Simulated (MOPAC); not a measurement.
Input for MOPAC: PM7 on CH6BFSi (SMILES CB(F)[SiH3]), a point of a torsion scan.

```
PM7 1SCF PRECISE CHARGE=0 THREADS=1
CH6BFSi

C      1.56547449 1     0.20600699 1    -0.15472631 1
B      0.24441547 1    -0.32048962 1     0.53533454 1
F      0.42600582 1    -1.02654294 1     1.64568920 1
Si    -1.59670741 1    -0.02730997 1    -0.13451858 1
H      2.12866171 1    -0.63847933 1    -0.55560715 1
H      2.22727519 1     0.68229026 1     0.56871748 1
H      1.39500516 1     0.90190734 1    -0.97135279 1
H     -2.64921932 1    -0.63920496 1     0.68446508 1
H     -1.77763795 1    -0.55579456 1    -1.49495192 1
H     -1.92795558 1     1.40273047 1    -0.22386678 1
```

The log:

```
*******************************************************************************
 **                                                                           **
 **                              MOPAC v23.2.5                                **
 **                                                                           **
 *******************************************************************************
 ** MOPAC's Digital Object Identifier: https://doi.org/10.5281/zenodo.6511958 **
 **                                                                           **
 ** Please cite the open-source release paper for use of this MOPAC version:  **
 ** J. E. Moussa and J. J. P. Stewart (2026)                                  **
 ** MOPAC: An open-source semiempirical molecular orbital program             **
 ** J. Open Source Softw., 11(119), 8025, https://doi.org/10.21105/joss.08025 **
 *******************************************************************************

                              PM7 CALCULATION RESULTS

 *******************************************************************************
 *  PM7        - The PM7 Hamiltonian to be used
 *
 *
 *
 *                 CHARGE ON SYSTEM = 0
 *
 *
 *
 *  PRECISE    - TIGHTER CRITERIA TO BE USED
 *  1SCF       - DO 1 SCF AND THEN STOP
 *  THREADS=1  - MULTI-THREADING NOT USED
 *  T=         - A TIME OF 172800.0 SECONDS REQUESTED
 *  DUMP=N     - RESTART FILE WRITTEN EVERY 7200.0 SECONDS REQUESTED
 *******************************************************************************
PM7 1SCF PRECISE CHARGE=0 THREADS=1
 CH6BFSi

   ATOM   CHEMICAL          X               Y               Z
  NUMBER   SYMBOL      (ANGSTROMS)     (ANGSTROMS)     (ANGSTROMS)

     1       C          1.56547449  *   0.20600699  *  -0.15472631  *
     2       B          0.24441547  *  -0.32048962  *   0.53533454  *
     3       F          0.42600582  *  -1.02654294  *   1.64568920  *
     4      Si         -1.59670741  *  -0.02730997  *  -0.13451858  *
     5       H          2.12866171  *  -0.63847933  *  -0.55560715  *
     6       H          2.22727519  *   0.68229026  *   0.56871748  *
     7       H          1.39500516  *   0.90190734  *  -0.97135279  *
     8       H         -2.64921932  *  -0.63920496  *   0.68446508  *
     9       H         -1.77763795  *  -0.55579456  *  -1.49495192  *
    10       H         -1.92795558  *   1.40273047  *  -0.22386678  *



          CARTESIAN COORDINATES

    NO.       ATOM           X           Y           Z

     1         C          1.5655      0.2060     -0.1547
     2         B          0.2444     -0.3205      0.5353
     3         F          0.4260     -1.0265      1.6457
     4        Si         -1.5967     -0.0273     -0.1345
     5         H          2.1287     -0.6385     -0.5556
     6         H          2.2273      0.6823      0.5687
     7         H          1.3950      0.9019     -0.9714
     8         H         -2.6492     -0.6392      0.6845
     9         H         -1.7776     -0.5558     -1.4950
    10         H         -1.9280      1.4027     -0.2239

 General Reference for PM7:
 "Optimization of Parameters for Semiempirical Methods VI: More Modifications to the
 NDDO Approximations and Re-optimization of Parameters", J. J. P. Stewart, J. Mol. Mod., 1:32, 19 (2013)
 https://link.springer.com/article/10.1007/s00894-012-1667-x

           Empirical Formula: C H6 B F Si  =    10 atoms



      MOLECULAR POINT GROUP   :   C1


      RHF CALCULATION, NO. OF DOUBLY OCCUPIED LEVELS = 12


 -------------------------------------------------------------------------------
 PM7 1SCF PRECISE CHARGE=0 THREADS=1
 CH6BFSi



     1SCF WAS SPECIFIED, SO BFGS WAS NOT USED
     SCF FIELD WAS ACHIEVED


                              PM7 CALCULATION
                                                       MOPAC v23.2.5 Linux




          FINAL HEAT OF FORMATION =        -81.26707 KCAL/MOL =    -340.02144 KJ/MOL


          COSMO AREA              =        124.21 SQUARE ANGSTROMS
          COSMO VOLUME            =        113.50 CUBIC ANGSTROMS

          IONIZATION POTENTIAL    =         10.389431 EV
          HOMO LUMO ENERGIES (EV) =        -10.389 -0.638
          NO. OF FILLED LEVELS    =         12
          MOLECULAR WEIGHT        =         75.9523         POINT GROUP:  C1

          MOLECULAR DIMENSIONS (Angstroms)

            Atom       Atom       Distance
            H     8    H     6     5.05371
            F     3    H    10     3.52121
            H     9    H    10     2.12025


          SCF CALCULATIONS        =          1





   ATOM   CHEMICAL          X               Y               Z
  NUMBER   SYMBOL      (ANGSTROMS)     (ANGSTROMS)     (ANGSTROMS)

     1       C          1.56547449  *   0.20600699  *  -0.15472631  *
     2       B          0.24441547  *  -0.32048962  *   0.53533454  *
     3       F          0.42600582  *  -1.02654294  *   1.64568920  *
     4      Si         -1.59670741  *  -0.02730997  *  -0.13451858  *
     5       H          2.12866171  *  -0.63847933  *  -0.55560715  *
     6       H          2.22727519  *   0.68229026  *   0.56871748  *
     7       H          1.39500516  *   0.90190734  *  -0.97135279  *
     8       H         -2.64921932  *  -0.63920496  *   0.68446508  *
     9       H         -1.77763795  *  -0.55579456  *  -1.49495192  *
    10       H         -1.92795558  *   1.40273047  *  -0.22386678  *

                             CARTESIAN COORDINATES

   1    C        1.565474490     0.206006990    -0.154726310
   2    B        0.244415470    -0.320489620     0.535334540
   3    F        0.426005820    -1.026542940     1.645689200
   4   Si       -1.596707410    -0.027309970    -0.134518580
   5    H        2.128661710    -0.638479330    -0.555607150
   6    H        2.227275190     0.682290260     0.568717480
   7    H        1.395005160     0.901907340    -0.971352790
   8    H       -2.649219320    -0.639204960     0.684465080
   9    H       -1.777637950    -0.555794560    -1.494951920
  10    H       -1.927955580     1.402730470    -0.223866780


           Empirical Formula: C H6 B F Si  =    10 atoms



      MOLECULAR POINT GROUP   :   C1


                  EIGENVALUES
 -40.07760 -24.90497 -18.59687 -16.55484 -15.89757 -15.52749 -14.04763 -13.78758
 -12.78144 -12.39185 -12.23018 -10.38943  -0.63783   0.97648   2.22157   2.52166
   2.78082   4.09549   5.54369   5.69622   6.92640   7.89239  20.59891  20.60793
  21.15542  21.43503  21.48264


              NET ATOMIC CHARGES AND DIPOLE CONTRIBUTIONS

  ATOM NO.   TYPE          CHARGE      No. of ELECS.   s-Pop       p-Pop       d-Pop
    1          C          -0.584795        4.5848     1.05210     3.53269
    2          B           0.343122        2.6569     0.79686     1.86002
    3          F          -0.292349        7.2923     1.94352     5.34883
    4         Si          -0.019743        4.0197     0.91782     3.00493     0.09699
    5          H           0.170429        0.8296     0.82957
    6          H           0.168148        0.8319     0.83185
    7          H           0.157509        0.8425     0.84249
    8          H           0.020725        0.9793     0.97927
    9          H           0.018373        0.9816     0.98163
   10          H           0.018580        0.9814     0.98142
 DIPOLE           X         Y         Z       TOTAL
 POINT-CHG.    -0.437     1.060    -1.795     2.131
 HYBRID         1.122    -0.361     0.650     1.346
 SUM            0.685     0.699    -1.146     1.507


          ATOMIC ORBITAL ELECTRON POPULATIONS

     Atom    s        px        py        pz      x^2-y^2     xz        z^2       yz        xy
    1  C   1.05210   1.17309   1.17641   1.18319
    2  B   0.79686   1.01452   0.32581   0.51968
    3  F   1.94352   1.96638   1.77042   1.61203
    4 Si   0.91782   0.98296   1.01271   1.00926   0.02812   0.01952   0.02372   0.01245   0.01318
    5  H   0.82957
    6  H   0.83185
    7  H   0.84249
    8  H   0.97927
    9  H   0.98163
   10  H   0.98142

 **********************
 *                    *
 * JOB ENDED NORMALLY *
 *                    *
 **********************




 == MOPAC DONE ==
```

The run finished.

Cost: very roughly 0.05 core-seconds.
